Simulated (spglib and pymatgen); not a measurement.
**Sr$_{2}$GaSbO$_{6}$ in I4/m**

Space group I4/m (No. 87); a = b = 5.5946 Å, c = 8.1060 Å, α = β = γ = 90.00°

| atom | site | symmetry | x | y | z |
|---|---|---|---|---|---|
| Sr | 4d | -4.. | 0.0000 | 0.5000 | 0.2500 |
| Ga | 2a | 4/m.. | 0.0000 | 0.0000 | 0.0000 |
| Sb | 2b | 4/m.. | 0.0000 | 0.0000 | 0.5000 |
| O | 8h | m.. | 0.2914 | 0.2081 | 0.0000 |
| O | 4e | 4.. | 0.0000 | 0.0000 | 0.2521 |

In the conventional cell, repeated periodically, the Sr atom at (0.0000, 0.5000, 0.2500) of the first cell is removed; no atom relaxes.

Give the symmetry of the changed crystal and its independent sites.

Tetragonal, point group -4 (order 4, from 8), Pearson symbol tP19. Sites in one of the equivalent settings:

Space group P-4 (No. 81); a = b = 5.595 Å, c = 8.106 Å, α = β = γ = 90.00°

```json
[
 {"atom": "Sr", "site": "1a", "symmetry": "-4..", "x": "0.0000", "y": "0.0000", "z": "0.0000"},
 {"atom": "Ga", "site": "2g", "symmetry": "2..", "x": "0.0000", "y": "0.5000", "z": "0.2500"},
 {"atom": "Sb", "site": "2g", "symmetry": "2..", "x": "0.5000", "y": "0.0000", "z": "0.2500"},
 {"atom": "O", "site": "4h", "symmetry": "1", "x": "0.2081", "y": "0.2086", "z": "0.2500"},
 {"atom": "O", "site": "4h", "symmetry": "1", "x": "0.2914", "y": "0.7081", "z": "0.2500"},
 {"atom": "O", "site": "2g", "symmetry": "2..", "x": "0.5000", "y": "0.0000", "z": "0.0021"},
 {"atom": "Sr", "site": "1b", "symmetry": "-4..", "x": "0.0000", "y": "0.0000", "z": "0.5000"},
 {"atom": "Sr", "site": "1d", "symmetry": "-4..", "x": "0.5000", "y": "0.5000", "z": "0.5000"},
 {"atom": "O", "site": "2g", "symmetry": "2..", "x": "0.5000", "y": "0.0000", "z": "0.4979"}
]
```

Structure: Materials Project mp-6304, relaxed with DFT. (spglib and pymatgen; tolerance 0.01 Å.)
